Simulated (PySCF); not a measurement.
Gas-phase reaction: GeHF3 + 3 GeHCl + 5 H → GeCl3 + 3 GeH3F

Computed with PySCF and rigid-rotor harmonic-oscillator thermochemistry at 1 bar. † marks an energy on the PBE0/def2-TZVP geometry and frequencies; other levels use their own. 6-31G* has spherical d functions here. Open shells (unrestricted): H (multiplicity 2), GeCl3 (multiplicity 2); the rest are closed-shell singlets. B3LYP is the form with VWN-RPA correlation. Ge: all electrons, no relativistic terms. GeHF3, GeHCl, GeCl3: computed as isolated molecules; such fragments, hydroxides, amides, oligomers or adducts are transient or little studied in the gas. The harmonic model lacks anharmonicity and excited electronic states, which grow with temperature; levels with a mode under 35 cm⁻¹ are left out.

ΔH° and ΔS° at 298 K: B3LYP/6-31G* -1225 kJ, -569 J/K; BLYP/def2-TZVP† -1204 kJ, -569 J/K; HF/6-31G* -1018 kJ, -574 J/K; M06-2X/def2-TZVP† -1274 kJ, -569 J/K; ωB97X-V/def2-TZVP† -1300 kJ, -569 J/K.

With the heat capacities included, give log10 K (1 bar) at 500, 800, 1200, 1400, 1600 K from B3LYP/6-31G*, BLYP/def2-TZVP†, HF/6-31G*, M06-2X/def2-TZVP†, ωB97X-V/def2-TZVP†.


| T (K) | B3LYP/6-31G* | BLYP/def2-TZVP† | HF/6-31G* | M06-2X/def2-TZVP† | ωB97X-V/def2-TZVP† |
|---|---|---|---|---|---|
| 500 | 97.9 | 95.7 | 76.0 | 103.0 | 105.7 |
| 800 | 49.2 | 47.9 | 35.4 | 52.4 | 54.1 |
| 1200 | 22.0 | 21.1 | 12.6 | 24.1 | 25.3 |
| 1400 | 14.3 | 13.5 | 6.1 | 16.1 | 17.0 |
| 1600 | 8.4 | 7.7 | 1.2 | 10.0 | 10.8 |
